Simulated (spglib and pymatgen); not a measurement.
Input:

```xyz
37
Lattice="19.7523 -1.9965 0.0000 19.7523 1.9965 0.0000 -0.3123 0.0000 11.4428" Properties=species:S:1:pos:R:3 pbc="T T T"
La     4.1128     0.0000     0.1316
La    35.0796     0.0000    11.3112
La    14.3978     0.0000     3.9695
La    24.7946     0.0000     7.4733
Y     31.5026     0.0000     0.6637
Y      7.6897     0.0000    10.7791
Y     18.1704     0.0000     3.1033
Y     21.0220     0.0000     8.3395
Y     25.8881     0.0000     3.4466
Y     13.3042     0.0000     7.9962
Y     10.3154     0.0000     4.0267
Y     28.8770     0.0000     7.4161
Y      2.6370     0.0000     4.1251
Y     36.5554     0.0000     7.3177
Y      0.0000     0.0000     0.0000
S      3.2219     0.0000     8.6016
S     35.9704     0.0000     2.8413
S      7.2425     0.0000     7.9150
S     31.9499     0.0000     3.5278
S     10.8691     0.0000     6.7524
S     28.3232     0.0000     4.6904
S     17.4408     0.0000     5.6653
S     21.7516     0.0000     5.7775
S      5.1836     0.0000     5.1905
S     34.0088     0.0000     6.2524
S     23.3561     0.0000     2.4270
S     15.8363     0.0000     9.0158
S     17.8898     0.0000     0.3559
S     21.3025     0.0000    11.0870
S     13.8218     0.0000     1.0447
S     25.3706     0.0000    10.3981
S      6.6014     0.0000     1.7313
S     32.5910     0.0000     9.7115
S      0.2335     0.0000     2.7348
S     38.9589     0.0000     8.7080
S     10.0484     0.0000     1.3594
S     29.1439     0.0000    10.0834
```

**Question.** What is the symmetry of this crystal? Give space group, standard cell and sites.

**Answer.** Monoclinic, point group 2/m, Pearson symbol mS74; the primitive cell holds 37 atoms. Sites, in one of the equivalent choices of origin:

Space group C2/m (No. 12); a = 39.5046 Å, b = 3.9931 Å, c = 11.4471 Å, α = 90.00°, β = 91.56°, γ = 90.00°

| atom | site | symmetry | x | y | z |
|---|---|---|---|---|---|
| La | 4i | m | 0.1042 | 0.0000 | 0.0115 |
| La | 4i | m | 0.3672 | 0.0000 | 0.3469 |
| Y | 4i | m | 0.2979 | 0.5000 | 0.0580 |
| Y | 4i | m | 0.4621 | 0.0000 | 0.2712 |
| Y | 4i | m | 0.1577 | 0.5000 | 0.3012 |
| Y | 4i | m | 0.2639 | 0.0000 | 0.3519 |
| Y | 4i | m | 0.0696 | 0.0000 | 0.3605 |
| Y | 2a | 2/m | 0.0000 | 0.0000 | 0.0000 |
| S | 4i | m | 0.0875 | 0.0000 | 0.7517 |
| S | 4i | m | 0.1888 | 0.0000 | 0.6917 |
| S | 4i | m | 0.2798 | 0.0000 | 0.5901 |
| S | 4i | m | 0.4454 | 0.0000 | 0.4951 |
| S | 4i | m | 0.1348 | 0.0000 | 0.4536 |
| S | 4i | m | 0.0929 | 0.5000 | 0.2121 |
| S | 4i | m | 0.4531 | 0.0000 | 0.0311 |
| S | 4i | m | 0.3506 | 0.0000 | 0.0913 |
| S | 4i | m | 0.1683 | 0.0000 | 0.1513 |
| S | 4i | m | 0.0078 | 0.0000 | 0.2390 |
| S | 4i | m | 0.2553 | 0.0000 | 0.1188 |

The structure is the DFT-relaxed one (GGA, GGA+U or r2SCAN) of Materials Project entry mp-1195795. Worked out with spglib and pymatgen to 0.01 Å.
